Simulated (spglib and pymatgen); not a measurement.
## Eu$_{3}$OsO$_{7}$ structure problem

The cell below is in an arbitrary setting: basis, origin, orientation and order of atoms are not standard.

```xyz
22
Lattice="0.0000 -7.3479 -7.5352 0.0000 0.0000 -7.5352 5.4237 -3.6740 7.5352" Properties=species:S:1:pos:R:3 pbc="T T T"
Eu     0.8713    -6.4103    -5.6483
Eu     0.3773    -2.7364    -5.6483
Eu     3.3362    -8.6132    -7.5321
Eu     0.3773    -7.1422    -9.4159
Eu     0.8713    -3.4682    -1.8807
Eu     3.3362    -8.6132    -3.7645
O      4.7713    -8.4130    -5.6483
O      3.3362    -5.5558    -5.6483
O      1.9874    -3.5993    -4.0662
O      1.9011    -8.4130    -5.6483
O      1.9874    -6.2793    -3.4628
O      4.6849    -3.5993     3.4690
O      1.9874    -3.5993     0.3048
O      4.6849    -3.5993     0.3048
O      4.6849    -6.2793    -0.2986
O      1.9874    -6.2793    -7.8338
O      1.9011    -1.4656    -1.8807
O      3.3362    -4.3228    -1.8807
O      4.6849    -6.2793    -3.4628
O      4.7713    -8.8135    -1.8807
Os     3.3362    -4.9393    -3.7645
Os     3.3362    -4.9393     0.0031
```

Task: What is the symmetry of this crystal? Give space group, standard cell and sites.

Result: Orthorhombic, point group mmm, Pearson symbol oS44; the primitive cell holds 22 atoms. Sites, in one of the equivalent choices of origin:

Space group Cmcm (No. 63); a = 10.8474 Å, b = 7.3479 Å, c = 7.5352 Å, α = 90.00°, β = 90.00°, γ = 90.00°

| atom | site | symmetry | x | y | z |
|---|---|---|---|---|---|
| Eu | 4a | 2/m.. | 0.0000 | 0.0000 | 0.0000 |
| Eu | 8g | ..m | 0.2272 | 0.2998 | 0.2500 |
| Os | 4b | 2/m.. | 0.0000 | 0.5000 | 0.0000 |
| O | 4c | m2m | 0.0000 | 0.4161 | 0.2500 |
| O | 8g | ..m | 0.1323 | 0.0272 | 0.2500 |
| O | 16h | 1 | 0.3757 | 0.1824 | 0.0400 |

Structure: Materials Project mp-561983, relaxed with DFT. By spglib and pymatgen, symprec 0.01 Å.
